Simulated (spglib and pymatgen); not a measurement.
```cif
data_Ba4Ce2Nb2O12
_chemical_formula_sum 'Ba4 Ce2 Nb2 O12'
_space_group_name_H-M_alt 'C2/m'
_space_group_IT_number 12
_space_group_name_Hall '-C 2y'
_cell_length_a 10.56971
_cell_length_b 6.10649
_cell_length_c 6.16450
_cell_angle_alpha 90.000
_cell_angle_beta 125.379
_cell_angle_gamma 90.000
loop_
_atom_site_label
_atom_site_type_symbol
_atom_site_symmetry_multiplicity
_atom_site_Wyckoff_symbol
_atom_site_fract_x
_atom_site_fract_y
_atom_site_fract_z
_atom_site_occupancy
Ba1 Ba 4 i 0.24876 0.00000 0.74516 1
Ce1 Ce 2 a 0.00000 0.00000 0.00000 1
Nb1 Nb 2 d 0.00000 0.50000 0.50000 1
O1 O 4 i 0.26520 0.00000 0.21227 1
O2 O 8 j 0.02815 0.26306 0.29416 1
```

**Question.** With the formal charges Ba +2, Ce +3, Nb +5, O -2, give the electrostatic site potentials and the Ewald energy per formula unit.

**Answer.** Ewald energy -341.66 eV per Ba2CeNbO6 (-32965 kJ/mol). Potentials: Ba (4i) -18.22 V, Ce (2a) -31.67 V, Nb (2d) -50.40 V, O (4i) 21.95 V, O (8j) 21.95 V (zero of potential: the cell average). This is the point-charge term alone, without repulsion, polarisation or covalency.

Coordinates from mp-1079632 of the Materials Project (computed, not measured). Worked out with spglib and pymatgen to 0.01 Å.
